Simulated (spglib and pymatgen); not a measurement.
Space group P-62m (No. 189); a = 6.5628 Å, b = 6.5628 Å, c = 3.6720 Å, α = 90.00°, β = 90.00°, γ = 120.00°

```
atom  site  symmetry       x       y       z
----  ----  --------  ------  ------  ------
Ta      3g       m2m  0.4163  0.4163  0.5000
Mn      3f       m2m  0.0000  0.2492  0.0000
Ge      2c      -6..  0.3333  0.6667  0.0000
Ge      1b      -62m  0.0000  0.0000  0.5000
```

All Ta atoms are moved by 0.15 Å along [010], the rest is kept.

What space group results, and how do the sites split?

Orthorhombic, point group mm2 (order 4, from 12), Pearson symbol oS18. Sites in one of the equivalent settings:

Space group Amm2 (No. 38); a = 3.672 Å, b = 11.367 Å, c = 6.563 Å, α = 90.00°, β = 90.00°, γ = 90.00°

```
atom  site  symmetry       x       y       z
----  ----  --------  ------  ------  ------
Ta      4e       m..  0.5000  0.2082  0.2310
Ta      2b       mm2  0.5000  0.5000  0.1065
Mn      4d       m..  0.0000  0.3754  0.3754
Mn      2a       mm2  0.0000  0.0000  0.2492
Ge      4d       m..  0.0000  0.3333  0.0000
Ge      2b       mm2  0.5000  0.5000  0.5000
```

The structure is the DFT-relaxed one (GGA, GGA+U or r2SCAN) of Materials Project entry mp-1079643. (spglib and pymatgen; tolerance 0.01 Å.)
